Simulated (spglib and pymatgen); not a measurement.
Space group P6/mmm (No. 191); a = b = 3.027 Å, c = 6.722 Å, α = β = 90.00°, γ = 120.00°

```json
[
 {"atom": "Mg", "site": "1b", "symmetry": "6/mmm", "x": "0.0000", "y": "0.0000", "z": "0.5000"},
 {"atom": "Al", "site": "1a", "symmetry": "6/mmm", "x": "0.0000", "y": "0.0000", "z": "0.0000"},
 {"atom": "B", "site": "4h", "symmetry": "3m.", "x": "0.3333", "y": "0.6667", "z": "0.2337"}
]
```

Task: Generate every atomic position in the conventional cell.

Result: 6 atoms, in fractional coordinates:

```tsv
atom	x	y	z
Mg	0.0000	0.0000	0.5000
Al	0.0000	0.0000	0.0000
B	0.3333	0.6667	0.2337
B	0.3333	0.6667	0.7663
B	0.6667	0.3333	0.2337
B	0.6667	0.3333	0.7663
```

Structure: Materials Project mp-1207086, relaxed with DFT. (spglib and pymatgen; tolerance 0.01 Å.)
